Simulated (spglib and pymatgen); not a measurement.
```cif
data_H8F16Li4Mn4O4
_chemical_formula_sum 'Li4 Mn4 H8 O4 F16'
_space_group_name_H-M_alt 'Pnma'
_space_group_IT_number 62
_space_group_name_Hall '-P 2ac 2n'
_cell_length_a 5.43371
_cell_length_b 12.49104
_cell_length_c 5.51545
_cell_angle_alpha 90.000
_cell_angle_beta 90.000
_cell_angle_gamma 90.000
loop_
_atom_site_label
_atom_site_type_symbol
_atom_site_symmetry_multiplicity
_atom_site_Wyckoff_symbol
_atom_site_fract_x
_atom_site_fract_y
_atom_site_fract_z
_atom_site_occupancy
Li1 Li 4 c 0.21786 0.25000 0.23452 1
Mn1 Mn 4 b 0.00000 0.00000 0.50000 1
H1 H 8 d 0.08514 0.68690 0.13176 1
O1 O 4 c 0.03952 0.75000 0.03687 1
F1 F 8 d 0.21876 0.54254 0.18432 1
F2 F 8 d 0.46765 0.14121 0.10635 1
```

Q: Do the factor-group analysis of the Γ-point phonons.

A: Point group mmm, 36 atoms in the primitive cell, 108 modes. Γ = 13Ag + 11B1g + 13B2g + 11B3g + 14Au + 16B1u + 14B2u + 16B3u. Acoustic: B1u + B2u + B3u. IR active: 15B1u + 13B2u + 15B3u. Raman active: 13Ag + 11B1g + 13B2g + 11B3g. Silent: 14Au. (Labels as in phonopy's character tables, standard setting.)

Structure: Materials Project mp-1197533, relaxed with DFT. Worked out with spglib and pymatgen to 0.01 Å.
